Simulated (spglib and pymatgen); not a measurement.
Input:

```xyz
5
Lattice="-1.9594 1.9594 5.0243 1.9594 -1.9594 5.0243 1.9594 1.9594 -5.0243" Properties=species:S:1:pos:R:3 pbc="T T T"
Dy     0.0000     0.0000     0.0000
Co     1.9594     0.0000     2.5122
Co     0.0000     1.9594     2.5122
Ge     0.0000     0.0000     6.3122
Ge     0.0000     0.0000     3.7365
```

### Question
Determine the space group and list the independent atoms.

### Answer
Tetragonal, point group 4/mmm, Pearson symbol tI10; the primitive cell holds 5 atoms. Sites, in one of the equivalent choices of origin:

Space group I4/mmm (No. 139); a = b = 3.9188 Å, c = 10.0487 Å, α = β = γ = 90.00°

```json
[
 {"atom": "Dy", "site": "2a", "symmetry": "4/mmm", "x": "0.0000", "y": "0.0000", "z": "0.0000"},
 {"atom": "Co", "site": "4d", "symmetry": "-4m2", "x": "0.0000", "y": "0.5000", "z": "0.2500"},
 {"atom": "Ge", "site": "4e", "symmetry": "4mm", "x": "0.0000", "y": "0.0000", "z": "0.3718"}
]
```

The structure is the DFT-relaxed one (GGA, GGA+U or r2SCAN) of Materials Project entry mp-19771. Analysis: spglib and pymatgen, 0.01 Å.
